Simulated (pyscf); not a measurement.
PySCF, gas phase, ωB97X-D3(BJ)/def2-SVP geometries.

Question: Estimate the classical barrier height and the reaction energy of HO–SiH₂–O–SiH₃ + H• → •O–SiH₂–O–SiH₃ + H₂ at ωB97M-D3(BJ)/def2-TZVP. The step runs on the doublet surface, breaks H–O and forms H–H; take the separated reactants as zero.

Answer: ΔE‡ = 19.4 kcal/mol, ΔE = +14.8 kcal/mol. Zero-point energy shifts the barrier by -1.2 kcal/mol. It is a hydrogen abstraction, with an imaginary mode of 973i cm⁻¹. •O–SiH₂–O–SiH₃ lies 24.8 kcal/mol over its isomer HO–SiH₂–O–SiH₂• (electronic energy, ωB97M-D3(BJ)/def2-TZVP). This is the saddle that the search found; another between the same sides may lie lower. The angle at the transferred H is 159°.
